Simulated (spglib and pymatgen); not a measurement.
## Eu(CdSb)2 structure problem

```yaml
crystal:
  lattice:
    - [4.74392, 0.00000, 0.00000]
    - [-2.37196, 4.10836, 0.00000]
    - [0.00000, 0.00000, 7.70452]
  atoms:
    - { symbol: Eu, position: [0.00000, 0.00000, 0.00000] }
    - { symbol: Cd, position: [0.66667, 0.33333, 0.36530] }
    - { symbol: Cd, position: [0.33333, 0.66667, 0.63470] }
    - { symbol: Sb, position: [0.66667, 0.33333, 0.75441] }
    - { symbol: Sb, position: [0.33333, 0.66667, 0.24559] }
```

Problem. Compute the reciprocal basis b1, b2, b3 (a_i·b_j = 2π δ_ij).

Solution. rows in 1/Å:
```
1.3245  0.7647  0.0000
0.0000  1.5294  0.0000
0.0000  0.0000  0.8155
```

Zone volume 1.652 Å⁻³.

Problem. How many irreducible k-points remain of a Γ-centred 6×6×4 mesh, with time reversal?

Solution. 24 of 144.

Problem. Give a standard band path and its points in this reciprocal basis.

Solution. Several could match; the one computed here: the path of Hinuma et al. (seekpath, lattice type hP2): Γ–M, M–K, K–Γ, Γ–A, A–L, L–H, H–A, L–M, H–K.

```json
[
 {"point": "Γ", "k1": "0.0000", "k2": "0.0000", "k3": "0.0000"},
 {"point": "M", "k1": "0.5000", "k2": "0.0000", "k3": "0.0000"},
 {"point": "K", "k1": "0.3333", "k2": "0.3333", "k3": "0.0000"},
 {"point": "A", "k1": "0.0000", "k2": "0.0000", "k3": "0.5000"},
 {"point": "L", "k1": "0.5000", "k2": "0.0000", "k3": "0.5000"},
 {"point": "H", "k1": "0.3333", "k2": "0.3333", "k3": "0.5000"}
]
```

Structure: Materials Project mp-19774, relaxed with DFT. (spglib and pymatgen; tolerance 0.01 Å.)
